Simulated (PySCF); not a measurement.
Gas-phase reaction: Ga(CH₃)₂NH₂ → GaH(CH₃)₂ + NH

Computed with PySCF and rigid-rotor harmonic-oscillator thermochemistry at 1 bar. † marks an energy on the PBE0/def2-TZVP geometry and frequencies; other levels use their own. MP2 freezes the core. 6-31G* has spherical d functions here. Open shells (unrestricted): NH (multiplicity 3); the rest are closed-shell singlets. B3LYP is the form with VWN-RPA correlation. Ga: all electrons, no relativistic terms. Methyl groups turn as free rotors in Ga(CH₃)₂NH₂, GaH(CH₃)₂. Ga(CH₃)₂NH₂, GaH(CH₃)₂: computed as isolated molecules; such fragments, hydroxides, amides, oligomers or adducts are transient or little studied in the gas. MP2 isn't extrapolated to the basis-set limit; its ΔH°(298 K) is 440.5 kJ in def2-SVP and 467.8 kJ in def2-TZVPP. The harmonic model lacks anharmonicity and excited electronic states, which grow with temperature; levels with a mode under 35 cm⁻¹ are left out.

```json
[
 {"level": "B3LYP/6-31G*", "ΔE electronic, kJ": "437", "ΔH°(298 K), kJ": "410", "ΔS°(298 K), J/K": "143", "ΔG°(1800 K), kJ": "155"},
 {"level": "B3LYP/def2-TZVP†", "ΔE electronic, kJ": "452", "ΔH°(298 K), kJ": "425", "ΔS°(298 K), J/K": "145", "ΔG°(1800 K), kJ": "166"},
 {"level": "MP2/def2-SVP†", "ΔE electronic, kJ": "467", "ΔH°(298 K), kJ": "441", "ΔS°(298 K), J/K": "145", "ΔG°(1800 K), kJ": "182"},
 {"level": "MP2/def2-TZVPP†", "ΔE electronic, kJ": "495", "ΔH°(298 K), kJ": "468", "ΔS°(298 K), J/K": "145", "ΔG°(1800 K), kJ": "210"},
 {"level": "PBE/def2-TZVP†", "ΔE electronic, kJ": "479", "ΔH°(298 K), kJ": "452", "ΔS°(298 K), J/K": "145", "ΔG°(1800 K), kJ": "194"},
 {"level": "ωB97M-V/def2-TZVP†", "ΔE electronic, kJ": "470", "ΔH°(298 K), kJ": "443", "ΔS°(298 K), J/K": "145", "ΔG°(1800 K), kJ": "185"}
]
```
ΔH° is lowest at B3LYP/6-31G* and highest at MP2/def2-TZVPP†. No reference value is set beside these.
